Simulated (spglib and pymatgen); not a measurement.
Space group I4/mcm (No. 140); a = b = 5.6892 Å, c = 10.8706 Å, α = β = γ = 90.00°

| atom | site | symmetry | x | y | z |
|---|---|---|---|---|---|
| Sr | 4a | 422 | 0.0000 | 0.0000 | 0.2500 |
| Cr | 4d | m.mm | 0.0000 | 0.5000 | 0.0000 |
| F | 16l | ..m | 0.3245 | 0.1755 | 0.1260 |

Decompose the zone-centre vibrations into irreducible representations and say which are IR or Raman active.

Point group 4/mmm, 12 atoms in the primitive cell, 36 modes. Γ = 2A1g + 2A2g + B1g + 2B2g + 4Eg + A1u + 4A2u + 3B1u + B2u + 6Eu. Acoustic: A2u + Eu. IR active: 3A2u + 5Eu. Raman active: 2A1g + B1g + 2B2g + 4Eg. Silent: 2A2g + A1u + 3B1u + B2u. (Labels as in phonopy's character tables, standard setting.)

Structure: Materials Project mp-558281, relaxed with DFT. By spglib and pymatgen, symprec 0.01 Å.
